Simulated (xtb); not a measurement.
xtb input (GFN2-xTB):

```bash
xtb mol.xyz --gfn 2 --sp --chrg 1 --uhf 0
```
mol.xyz:
```
3

Na    -2.23456934    -0.77125233     0.02929713
Na     2.23433441    -0.77220909    -0.02077203
Na     0.00023493     1.54346142    -0.00852510
```

Output:

```
           -------------------------------------------------
          |                Calculation Setup                |
           -------------------------------------------------

           -------------------------------------------------
          |                 G F N 2 - x T B                 |
           -------------------------------------------------

        Reference                      10.1021/acs.jctc.8b01176
      * Hamiltonian:
        H0-scaling (s, p, d)           1.850000    2.230000    2.230000
        zeta-weighting                 0.500000
      * Dispersion:
        s8                             2.700000
        a1                             0.520000
        a2                             5.000000
        s9                             5.000000
      * Repulsion:
        kExp                           1.500000    1.000000
        rExp                           1.000000
      * Coulomb:
        alpha                          2.000000
        third order                    shell-resolved
        anisotropic                    true
        a3                             3.000000
        a5                             4.000000
        cn-shift                       1.200000
        cn-exp                         4.000000
        max-rad                        5.000000

          ...................................................
          :                      SETUP                      :
          :.................................................:
          :  # basis functions                  12          :
          :  # atomic orbitals                  12          :
          :  # shells                            6          :
          :  # electrons                         2          :
          :  max. iterations                   250          :
          :  Hamiltonian                  GFN2-xTB          :
          :  restarted?                      false          :
          :  GBSA solvation                  false          :
          :  PC potential                    false          :
          :  electronic temp.          300.0000000     K    :
          :  accuracy                    1.0000000          :
          :  -> integral cutoff          0.2500000E+02      :
          :  -> integral neglect         0.1000000E-07      :
          :  -> SCF convergence          0.1000000E-05 Eh   :
          :  -> wf. convergence          0.1000000E-03 e    :
          :  Broyden damping             0.4000000          :
          :  net charge                          1          :
          :  unpaired electrons                  0          :
          ...................................................

 iter      E             dE          RMSdq      gap      omega  full diag
   1     -0.3482849 -0.348285E+00  0.471E+01    1.93       0.0  T
   2     -0.3551288 -0.684386E-02  0.199E+01    1.68       1.0  T
   3     -0.3563269 -0.119818E-02  0.374E+00    1.48       1.0  T
   4     -0.3562771  0.498441E-04  0.122E+00    1.49       1.0  T
   5     -0.3563483 -0.712474E-04  0.471E-01    1.49       1.0  T
   6     -0.3563492 -0.909494E-06  0.274E-01    1.48       1.0  T
   7     -0.3563508 -0.158893E-05  0.244E-02    1.49       2.4  T
   8     -0.3563508 -0.977366E-08  0.106E-02    1.49       5.5  T
   9     -0.3563508 -0.171685E-08  0.163E-05    1.49    3544.0  T
  10     -0.3563508 -0.610623E-15  0.873E-06    1.49    6612.6  T

   *** convergence criteria satisfied after 10 iterations ***

         #    Occupation            Energy/Eh            Energy/eV
      -------------------------------------------------------------
         1        2.0000           -0.4012531             -10.9187 (HOMO)
         2                         -0.3466772              -9.4336 (LUMO)
         3                         -0.3074782              -8.3669
         4                         -0.2788435              -7.5877
         5                         -0.2095769              -5.7029
         6                         -0.2047012              -5.5702
       ...                                ...                  ...
        12                          2.8492913              77.5332
      -------------------------------------------------------------
                  HL-Gap            0.0545759 Eh            1.4851 eV
             Fermi-level           -0.3739651 Eh          -10.1761 eV

 SCC (total)                   0 d,  0 h,  0 min,  0.001 sec
 SCC setup                      ...        0 min,  0.000 sec (  3.930%)
 Dispersion                     ...        0 min,  0.000 sec (  1.375%)
 classical contributions        ...        0 min,  0.000 sec (  0.709%)
 integral evaluation            ...        0 min,  0.000 sec ( 11.331%)
 iterations                     ...        0 min,  0.001 sec ( 53.549%)
 molecular gradient             ...        0 min,  0.000 sec ( 24.205%)
 printout                       ...        0 min,  0.000 sec (  4.502%)

         :::::::::::::::::::::::::::::::::::::::::::::::::::::
         ::                     SUMMARY                     ::
         :::::::::::::::::::::::::::::::::::::::::::::::::::::
         :: total energy              -0.354661540751 Eh    ::
         :: gradient norm              0.005984494582 Eh/a0 ::
         :: HOMO-LUMO gap              1.485086900610 eV    ::
         ::.................................................::
         :: SCC energy                -0.356350839936 Eh    ::
         :: -> isotropic ES            0.095726957399 Eh    ::
         :: -> anisotropic ES         -0.009107247469 Eh    ::
         :: -> anisotropic XC          0.006940023807 Eh    ::
         :: -> dispersion             -0.000493933103 Eh    ::
         :: repulsion energy           0.001689299186 Eh    ::
         :: add. restraining           0.000000000000 Eh    ::
         :: total charge               1.000000000000 e     ::
         :::::::::::::::::::::::::::::::::::::::::::::::::::::

           -------------------------------------------------
          |                Property Printout                |
           -------------------------------------------------

    * Orbital Energies and Occupations

         #    Occupation            Energy/Eh            Energy/eV
      -------------------------------------------------------------
         1        2.0000           -0.4012531             -10.9187 (HOMO)
         2                         -0.3466772              -9.4336 (LUMO)
         3                         -0.3074782              -8.3669
         4                         -0.2788435              -7.5877
         5                         -0.2095769              -5.7029
         6                         -0.2047012              -5.5702
         7                         -0.1741864              -4.7399
         8                         -0.0921820              -2.5084
         9                         -0.0257978              -0.7020
        10                          0.1438558               3.9145
        11                          1.8026350              49.0522
        12                          2.8492913              77.5332
      -------------------------------------------------------------
                  HL-Gap            0.0545759 Eh            1.4851 eV
             Fermi-level           -0.3739651 Eh          -10.1761 eV

     #   Z          covCN         q      C6AA      α(0)
     1  11 Na       0.929     0.365    75.972    28.454
     2  11 Na       0.929     0.365    75.972    28.454
     3  11 Na       1.822     0.270    73.896    27.819

 Mol. C6AA /au·bohr⁶  :        677.482525
 Mol. C8AA /au·bohr⁸  :      88154.349391
 Mol. α(0) /au        :         84.728004

Wiberg/Mayer (AO) data.
largest (>0.10) Wiberg bond orders for each atom

 ---------------------------------------------------------------------------
Note: The following floating-point exceptions are signalling: IEEE_DENORMAL
normal termination of xtb
     #   Z sym  total        # sym  WBO       # sym  WBO       # sym  WBO
 ---------------------------------------------------------------------------
     1  11 Na   0.867 --     3 Na   0.463     2 Na   0.403
     2  11 Na   0.867 --     3 Na   0.463     1 Na   0.403
     3  11 Na   0.927 --     2 Na   0.463     1 Na   0.463
 ---------------------------------------------------------------------------

Topologies differ in total number of bonds
Writing topology from bond orders to xtbtopo.mol

molecular dipole:
                 x           y           z       tot (Debye)
 q only:       -0.000      -0.275       0.002
   full:       -0.000      -0.182       0.001       0.463
molecular quadrupole (traceless):
                xx          xy          yy          xz          yz          zz
 q only:       11.081      -0.003      -2.653      -0.219      -0.032      -8.428
  q+dip:       22.687      -0.006      -1.959      -0.486      -0.104     -20.727
   full:       16.987      -0.005      -1.950      -0.359      -0.072     -15.037

           -------------------------------------------------
          | TOTAL ENERGY               -0.354661540751 Eh   |
          | GRADIENT NORM               0.005984494582 Eh/α |
          | HOMO-LUMO GAP               1.485086900610 eV   |
           -------------------------------------------------

------------------------------------------------------------------------
------------------------------------------------------------------------
 total:
 SCF:
```

This state (charge 1, singlet) is run at the relaxed geometry of the species with charge 0 and multiplicity 2.
